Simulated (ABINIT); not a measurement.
ABINIT 10.0.3, DFT, PBE, plane waves, JTH v2.0 PBE PAW: BaC2 (from the phase in space group 166, mp-1018141), 3 atoms. Basis and mesh were picked for this test and aren't claimed converged.

```json
{
 "cell": "3.91, 3.91, 3.91 Å; 84, 84, 84°",
 "task": "scf",
 "ecut": "15 Ha",
 "pawecutdg": "30 Ha",
 "nband": "16",
 "k mesh (ngkpt)": "6×6×6",
 "shiftk": "0×0×0",
 "nstep": "100",
 "tolvrs": "1e-09",
 "occopt": "7",
 "tsmear": "0.002 Ha",
 "prtwf": "0",
 "prtden": "0",
 "paral_kgb": "1",
 "ranks over k-points and spins (np_spkpt)": "2",
 "ranks over bands (npband)": "1",
 "ranks over FFT planes (npfft)": "1",
 "bands a rank in one block (bandpp)": "16",
 "wfoptalg": "114",
 "nline": "4 (default)",
 "kptopt": "1 (default)",
 "k-points after symmetry": "32",
 "bands": "16",
 "symmetry_operations": "12"
}
```

Settings of this run: diemac = 12, npulayit = 7, iscf = 17, dielng = 1.07748, iprcel = 0, diemix = 0.2; 2 ranks.

| iteration | deltaE (Ha) | residm | nres2 |
|---|---|---|---|
| 1 | -3.740E+01 | 2.137E-04 | 1.327E+01 |
| 2 | 4.885E-02 | 4.088E-06 | 7.103E+00 |
| 3 | 5.227E-02 | 7.680E-06 | 5.551E-01 |
| 4 | -1.768E-03 | 9.719E-04 | 2.730E-01 |
| 5 | 1.979E-03 | 3.547E-04 | 8.283E-03 |
| 6 | -3.775E-05 | 1.893E-08 | 3.683E-04 |
| 7 | -3.054E-06 | 4.624E-10 | 3.117E-04 |
| 8 | -1.539E-06 | 3.006E-10 | 1.388E-05 |
| 9 | -1.616E-07 | 2.014E-11 | 2.267E-06 |
| 10 | -1.172E-07 | 1.354E-12 | 1.287E-06 |
| 11 | -7.119E-08 | 7.686E-14 | 7.791E-07 |
| 12 | -4.570E-08 | 4.864E-15 | 4.982E-07 |
| 13 | -2.924E-08 | 2.722E-15 | 3.182E-07 |
| 14 | -1.870E-08 | 5.019E-15 | 2.036E-07 |
| 15 | -1.195E-08 | 9.517E-16 | 1.303E-07 |
| 16 | -7.653E-09 | 1.149E-15 | 8.341E-08 |
| 17 | -4.902E-09 | 2.309E-15 | 5.338E-08 |
| 18 | -3.133E-09 | 2.865E-16 | 3.416E-08 |
| 19 | -2.003E-09 | 6.932E-16 | 2.187E-08 |
| 20 | -1.284E-09 | 1.444E-16 | 1.399E-08 |
| 21 | -8.221E-10 | 1.041E-16 | 8.956E-09 |
| 22 | -5.257E-10 | 1.838E-16 | 5.732E-09 |
| 23 | -3.364E-10 | 1.065E-17 | 3.668E-09 |
| 24 | -2.153E-10 | 4.049E-17 | 2.348E-09 |
| 25 | -1.377E-10 | 2.954E-18 | 1.503E-09 |
| 26 | -8.804E-11 | 6.057E-18 | 9.616E-10 |

It converged after 26 SCF iterations.

Which change of one setting makes this cycle converge in far fewer steps?

Several could match; the one computed here: diemix = 0.7 (default) (10 SCF iterations), all else kept. The first change moves the result by: energy under 0.001 meV/atom, forces (largest component) 0.0088 meV/Å, pressure under 0.001 GPa. Counts are of single runs.
